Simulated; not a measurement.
DFT, PBE, plane waves, the program's default PAW files: Ca4Bi2O, atoms displaced (from the phase in space group 139, mp-551873) (OCa4Bi2), 7 atoms. Basis and mesh were picked for this test and aren't claimed converged.

```
Property                                                         Result
------------------------------  ---------------------------------------
cell                            8.93, 8.93, 8.93 Å; 149.1, 149.1, 44.2°
distance to the nearest atom                             2.35 to 3.28 Å
task                                                       single point
k mesh                                                            4×4×6
hamiltonian.xc                                                      pbe
kind of files                                                       paw
scf.occupations.method                                      fermi_dirac
scf.occupations.width                                           0.05 eV
output.forces                                                      true
binding of workers (--pin)                                          off
k-point pools (--kpoint-pools)                                        1
memory maximum (--max-ram)                                         8GiB
accuracy                                               medium (default)
basis.precision                                          auto (default)
basis.xc_grid                                               2 (default)
scf.mixing.algorithm                                     auto (default)
scf.mixing.preconditioner                                auto (default)
scf.convergence.dr2_threshold                     1.86822e-07 (default)
scf.lower_state_search                                  light (default)
k-points after symmetry                                              52
bands at the start                                                   45
electrons                                                            76
plane waves at Γ                                                   3635
cutoff (eV)                                                         420
FFT grid                                                       32×32×60
symmetry operations                                                   1
```

One run each.

All on 4 threads. Base settings, kept where nothing else is said: scf.eigensolver.kind = auto (default), scf.eigensolver.mixed_precision = false (default), scf.eigensolver.cushion = auto (default), scf.eigensolver.full_accuracy = false (default), scf.algorithm = auto (default) (scf.eigensolver.max_subspace_factor, scf.eigensolver.real_solve not set). The settings tried:
- scf.eigensolver.mixed_precision = true
- scf.eigensolver.kind = davidson, scf.eigensolver.max_subspace_factor = 2
- scf.eigensolver.kind = davidson, scf.eigensolver.mixed_precision = true
- scf.eigensolver.kind = davidson, scf.eigensolver.max_subspace_factor = 6
- the base settings
- scf.eigensolver.kind = davidson, scf.eigensolver.cushion = true
- scf.eigensolver.full_accuracy = true
- scf.eigensolver.real_solve = false
- scf.algorithm = density_mixing
- scf.eigensolver.kind = davidson
- scf.algorithm = direct_min

### Question
Name the extremes by applications of H to a band: fewest, most, and any that don't converge.

### Answer
Fewest applications of H to a band, with those close behind: scf.eigensolver.real_solve = false (40620); the base settings (41513); scf.algorithm = density_mixing (41513). Most among those that reach the base run's result: scf.algorithm = direct_min (152473). All converged.

```json
[
 {"setting": "scf.eigensolver.real_solve = false", "applications of H to a band": "40620", "SCF iterations (all cycles of the run, searches included)": "7", "end": "converged"},
 {"setting": "the base settings", "applications of H to a band": "41513", "SCF iterations (all cycles of the run, searches included)": "7", "end": "converged"},
 {"setting": "scf.algorithm = density_mixing", "applications of H to a band": "41513", "SCF iterations (all cycles of the run, searches included)": "7", "end": "converged"},
 {"setting": "scf.eigensolver.kind = davidson, scf.eigensolver.mixed_precision = true", "applications of H to a band": "60582", "SCF iterations (all cycles of the run, searches included)": "7", "end": "converged"},
 {"setting": "scf.eigensolver.mixed_precision = true", "applications of H to a band": "60582", "SCF iterations (all cycles of the run, searches included)": "7", "end": "converged"},
 {"setting": "scf.eigensolver.kind = davidson", "applications of H to a band": "60701", "SCF iterations (all cycles of the run, searches included)": "7", "end": "converged"},
 {"setting": "scf.eigensolver.kind = davidson, scf.eigensolver.max_subspace_factor = 6", "applications of H to a band": "61614", "SCF iterations (all cycles of the run, searches included)": "8", "end": "converged"},
 {"setting": "scf.eigensolver.kind = davidson, scf.eigensolver.cushion = true", "applications of H to a band": "62016", "SCF iterations (all cycles of the run, searches included)": "7", "end": "converged"},
 {"setting": "scf.eigensolver.kind = davidson, scf.eigensolver.max_subspace_factor = 2", "applications of H to a band": "70889", "SCF iterations (all cycles of the run, searches included)": "7", "end": "converged"},
 {"setting": "scf.eigensolver.full_accuracy = true", "applications of H to a band": "86177", "SCF iterations (all cycles of the run, searches included)": "7", "end": "converged"},
 {"setting": "scf.algorithm = direct_min", "applications of H to a band": "152473", "SCF iterations (all cycles of the run, searches included)": "8", "end": "converged"}
]
```

An iteration's cost differs between solvers, so these counts don't give the time.

Keys are those of the program.
